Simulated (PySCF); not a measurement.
Gas-phase reaction: 2 GeF2 + 4 CH3CHF2 + GeH4 = 3 GeF4 + 4 C2H5

Computed with PySCF and rigid-rotor harmonic-oscillator thermochemistry at 1 bar. S°(298 K) at PBE0/def2-TZVP differs from the NASA 1993 table for C2H5 (+9 J/mol/K); whether the harmonic model or the table's entry is off was not settled. † marks an energy on the PBE0/def2-TZVP geometry and frequencies; other levels use their own. CCSD(T) freezes the core. 6-31G* has spherical d functions here. Open shells (unrestricted): C2H5 (multiplicity 2); the rest are closed-shell singlets. Ge: all electrons, no relativistic terms. CCSD(T) isn't extrapolated to the basis-set limit; its ΔH°(298 K) is -101.9 kJ in def2-SVP and -182.6 kJ in def2-TZVPP. The harmonic model lacks anharmonicity and excited electronic states, which grow with temperature; levels with a mode under 35 cm⁻¹ are left out. Internal rotation in CH3CHF2, C2H5 is treated as a harmonic vibration of one conformer, which makes the entropy rough.

ΔH° and ΔS° at 298 K: CCSD(T)/def2-SVP† -102 kJ, 51 J/K; CCSD(T)/def2-TZVPP† -183 kJ, 51 J/K; HF/6-31G* -290 kJ, 38 J/K; PBE/def2-SVP 58 kJ, 57 J/K; PBE0/def2-QZVP† -116 kJ, 51 J/K.

Task: With the heat capacities included, give log10 K (1 bar) at 500, 800, 1000, 1200, 1600 K from CCSD(T)/def2-SVP†, CCSD(T)/def2-TZVPP†, HF/6-31G*, PBE/def2-SVP, PBE0/def2-QZVP†.

Result: 
| T (K) | CCSD(T)/def2-SVP† | CCSD(T)/def2-TZVPP† | HF/6-31G* | PBE/def2-SVP | PBE0/def2-QZVP† |
|---|---|---|---|---|---|
| 500 | 13.6 | 22.0 | 32.7 | -2.8 | 15.1 |
| 800 | 10.2 | 15.4 | 21.9 | 0.0 | 11.1 |
| 1000 | 9.1 | 13.3 | 18.5 | 1.0 | 9.9 |
| 1200 | 8.4 | 11.9 | 16.2 | 1.7 | 9.0 |
| 1600 | 7.5 | 10.2 | 13.3 | 2.6 | 8.0 |
